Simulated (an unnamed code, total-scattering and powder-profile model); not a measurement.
# What differs between two samples of SrSc₃Al?

Space group Pm-3m (no. 221), a = 5.3747 Å.

| site | atom | x | y | z |
| --- | --- | --- | --- | --- |
| 1a | Sr | 0 | 0 | 0 |
| 3c | Sc | 1/2 | 1/2 | 0 |
| 1b | Al | 1/2 | 1/2 | 1/2 |

The structure is made up (other elements in a known structure type) and was relaxed with DFT (PBE) in that symmetry; it need not be stable.

Simulated profile: kinematic lines, pseudo-Voigt shape with a Gaussian part from the instrument and a Lorentzian part 0.9λ/(D cos θ) + 4ε tan θ from the sample; no absorption or asymmetry.

Set-up: Cu Kα1 X-rays, λ = 1.5406 Å; 10° to 80° in steps of 0.013°; instrument width H² = U tan²θ + V tan θ + W with U = 0.0127, V = -0.00485, W = 0.0107 deg²; strongest peak 10000 counts, Poisson noise, background 1 % of it at low angle.

Reference scan (large, strain-free, randomly oriented crystallites), peaks as picked:

```csv
2θ (°),height,FWHM (°)
16.476,1.2,0.094
23.388,31.5,0.103
28.747,100.0,0.102
33.314,80.5,0.103
37.384,1.2,0.106
41.105,14.1,0.105
47.828,50.3,0.107
50.931,0.6,0.123
53.893,6.0,0.107
56.764,33.1,0.111
59.533,15.3,0.112
64.857,6.1,0.118
69.956,6.3,0.118
72.474,0.5,0.114
74.887,2.8,0.125
77.318,10.1,0.124
79.725,15.3,0.128
```

Second sample, same set-up:

```tsv
2θ (°)	height	FWHM (°)
16.567	1.1	0.109
23.470	31.9	0.101
28.826	100.0	0.102
33.392	79.3	0.104
37.456	1.0	0.121
41.183	14.0	0.104
47.910	49.7	0.107
50.977	0.5	0.133
53.987	5.9	0.104
56.844	33.3	0.109
59.615	15.4	0.110
64.936	6.4	0.115
70.040	6.0	0.122
72.491	0.5	0.117
74.975	2.8	0.125
77.405	10.4	0.121
79.802	15.4	0.125
```

Picked widths are read at half the prominence, so those of peaks with close neighbours or at the end of the range are artefacts.

**Question.** What is different about the second sample, and by how much?

Widths and heights agree; positions don't:

| hkl | 2θ ref (°) | shift (°) | shift / cos θ |
| --- | --- | --- | --- |
| 110 | 23.388 | 0.082 | 0.084 |
| 111 | 28.747 | 0.079 | 0.081 |
| 200 | 33.314 | 0.078 | 0.082 |
| 211 | 41.105 | 0.078 | 0.083 |
| 220 | 47.828 | 0.083 | 0.090 |
| 310 | 53.893 | 0.094 | 0.106 |
| 311 | 56.764 | 0.080 | 0.091 |
| 222 | 59.533 | 0.081 | 0.094 |
| 321 | 64.857 | 0.080 | 0.094 |
| 400 | 69.956 | 0.085 | 0.103 |
| 411+330 | 74.887 | 0.088 | 0.111 |
| 331 | 77.318 | 0.087 | 0.112 |
| 420 | 79.725 | 0.078 | 0.101 |

A zero error is the same at all angles, a displaced sample goes as −2s cos θ/R and a changed cell grows as tan θ.

The simulation used zero shift +0.08°.

Run time: 10 s on 4 threads of Arm Neoverse V1, shared host (unnamed code, cell relaxation, PBE, SrSc3Al, 5 atoms, k-mesh 6×6×6, cutoff 420 eV).

[Logs are printed without paths, hosts, clocks, repeated set-up lines and the standing remarks that a program may print on its own settings, such as how far it seeks lower states.]

[A formula made up here can match a known compound.]
